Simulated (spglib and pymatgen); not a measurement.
Simulated powder pattern, Cu Kα1, λ = 1.54056 Å (kinematic, ideal powder, no thermal factors, no anomalous dispersion; the 14 strongest lines at most, above 1 %, up to 2θ = 90°):

```tsv
2θ (°)	I/Imax (%)
22.71	10
28.94	19
33.00	100
33.28	9.9
34.40	38
39.04	25
40.30	31
40.88	30
54.00	20
57.81	16
58.75	20
68.65	12
69.46	11
70.83	9.6
```

Problem. Which structure gives this pattern?
A. Sm2Ge5Pt3, Ibam (No. 72), a = 10.2715 Å, b = 11.8852 Å, c = 6.3219 Å, α = β = γ = 90.00°
B. SmMnGe2, Cmcm (No. 63), a = 4.4117 Å, b = 16.1387 Å, c = 4.4723 Å, α = β = γ = 90.00°
C. Sm2Mn2O7, Fd-3m, origin choice 1 (No. 227), a = b = c = 10.0557 Å, α = β = γ = 90.00°
D. Sm2Mn2Fe15, R-3m, hexagonal axes (No. 166), a = b = 8.4673 Å, c = 12.3509 Å, α = β = 90.00°, γ = 120.00°

Solution. B, SmMnGe2, Cmcm (No. 63), a = 4.4117 Å, b = 16.1387 Å, c = 4.4723 Å, α = β = γ = 90.00°

Other candidates: Sm2Mn2Fe15, DFT-relaxed, Materials Project mp-1188192; Sm2Mn2O7, DFT-relaxed, Materials Project mp-756215; Sm2Ge5Pt3, DFT-relaxed, Materials Project mp-1188952.

The structure is the DFT-relaxed one (GGA, GGA+U or r2SCAN) of Materials Project entry mp-1095161. (spglib and pymatgen; tolerance 0.01 Å.)
